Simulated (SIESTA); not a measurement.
Input and output of a self-consistent single point for CdSe (P3m1, 4 atoms in the cell) (SIESTA).

Method: GGA PBEsol, numerical atomic orbitals DZP, PseudoDojo PBEsol standard norm-conserving potentials (rewritten from UPF to PSML) (SIESTA).

The change in words: lattice scaled by 0.98; kgrid.MonkhorstPack: 6 6 3 → 5 5 3. Reference geometry:
```yaml
crystal:
  lattice:
    - [2.14355, -3.71274, 0.00000]
    - [2.14355, 3.71274, 0.00000]
    - [0.00000, 0.00000, 6.98897]
  atoms:
    - { symbol: Cd, position: [0.66667, 0.33333, 0.50715] }
    - { symbol: Cd, position: [0.33333, 0.66667, 0.00000] }
    - { symbol: Se, position: [0.66667, 0.33333, 0.87600] }
    - { symbol: Se, position: [0.33333, 0.66667, 0.37600] }
```

Reference input (self-consistent single point, DFT, GGA PBEsol, numerical atomic orbitals DZP, PseudoDojo PBEsol standard norm-conserving potentials (rewritten from UPF to PSML)): XC.functional = GGA; XC.authors = PBEsol; potentials = PseudoDojo PBEsol standard; PAO.BasisSize = DZP; PAO.EnergyShift = 0.01 Ry; MeshCutoff = 300 Ry; kgrid.MonkhorstPack = 6 6 3; OccupationFunction = FD; ElectronicTemperature = 580.23 K; MaxSCFIterations = 150; SCF.Mixer.Method = Pulay; SCF.Mixer.Weight = 0.1. This run's input differs from it in these lines:

```diff
@@ -12,5 +12,5 @@
 %block LatticeVectors
-     4.050722434   -7.016057992    0.000000000
-     4.050722434    7.016057992    0.000000000
-     0.000000000    0.000000000   13.207239193
+     3.969707986   -6.875736379    0.000000000
+     3.969707986    6.875736379    0.000000000
+     0.000000000    0.000000000   12.943095165
 %endblock LatticeVectors
@@ -18,6 +18,6 @@
 %block AtomicCoordinatesAndAtomicSpecies
-     2.143550000   -1.237581808    3.544484091  1
-     2.143550000    1.237581808    0.000000000  1
-     2.143550000   -1.237581808    6.122337720  2
-     2.143550000    1.237581808    2.627852720  2
+     2.100679000   -1.212830092    3.473594612  1
+     2.100679000    1.212830092    0.000000000  1
+     2.100679000   -1.212830092    5.999891316  2
+     2.100679000    1.212830092    2.575295816  2
 %endblock AtomicCoordinatesAndAtomicSpecies
@@ -30,4 +30,4 @@
 %block kgrid.MonkhorstPack
-    6   0   0  0.0
-    0   6   0  0.0
+    5   0   0  0.0
+    0   5   0  0.0
     0   0   3  0.0
```

The program printed (abridged):

```
        iscf     Eharris(eV)        E_KS(eV)     FreeEng(eV)     dDmax    Ef(eV) dHmax(eV)
   scf:    1   -16102.261338   -16116.835366   -16116.835371  1.406130 -2.834040 12.663711
   scf:    2   -16121.861637   -16119.467517   -16119.467518  0.096143 -2.970285  9.462396
   scf:    3   -16124.032090   -16122.544418   -16122.544421  0.275841 -3.243897  0.844674
   scf:    4   -16119.915728   -16121.472690   -16121.472692  0.164090 -2.926073  6.010091
   scf:    5   -16123.024695   -16122.562819   -16122.562820  0.191877 -3.424979  0.184300
   [... 4 lines left out ...]
   scf:   10   -16122.564170   -16122.564187   -16122.564190  0.000770 -3.433663  0.022757
   scf:   11   -16122.564211   -16122.564203   -16122.564205  0.000733 -3.432402  0.001012
   scf:   12   -16122.564203   -16122.564203   -16122.564205  0.000005 -3.432413  0.001125
   scf:   13   -16122.564203   -16122.564203   -16122.564205  0.000036 -3.432363  0.000014
SCF Convergence by DM+H criterion
max |DM_out - DM_in|         :     0.0000361591
max |H_out - H_in|      (eV) :     0.0000141615
SCF cycle converged after 13 iterations

Using DM_out to compute the final energy and forces

siesta: E_KS(eV) =           -16122.5642

siesta: E_KS - E_eggbox =    -16122.5642

siesta: Atomic forces (eV/Ang):
     1    0.000000    0.000083   -0.455032
     2   -0.000000   -0.000050    0.111136
     3    0.000000    0.000062    0.287278
     4    0.000000   -0.000053    0.052433
   Tot    0.000000    0.000042   -0.004185
   Max    0.455032
   Res    0.159343    sqrt( Sum f_i^2 / 3N )
   Max    0.455032    constrained

Stress tensor Voigt[x,y,z,yz,xz,xy] (kbar):      -33.97      -35.29      -47.98        0.00        0.00        0.00
(Free)E + p*V (eV/cell)   -16120.0105
   [... lines left out ...]
siesta: FreeEng =    -16122.564205
   [... lines left out ...]
siesta:    -0.021200    0.000000    0.000000
siesta:     0.000000   -0.022028    0.000000
siesta:     0.000000    0.000000   -0.029945

siesta: Cell volume =        104.700635 Ang**3

siesta: Pressure (static):
siesta:                Solid            Molecule  Units
siesta:           0.00026565          0.00025558  Ry/Bohr**3
siesta:           0.02439094          0.02346648  eV/Ang**3
siesta:          39.07858678         37.59744322  kBar
```

The run converged in 13 iterations. Against the reference run the free energy goes up by 18.9 meV/atom, the pressure goes from -0.23 to 3.91 GPa, the largest force goes from 0.399 to 0.455 eV/Å and the gap on the mesh goes from 0.809 to 0.988 eV.

The starting cell has typed, rounded lattice constants, without a prior relaxation at this level. Its lattice was rescaled by up to half a per cent. One atom was moved a little off its site on purpose. For this run, on top of that: lattice scaled by 0.98. Values carry the incompleteness of an atom-centred basis. With a pressure of about 4 GPa the cell is away from its equilibrium volume at this level.
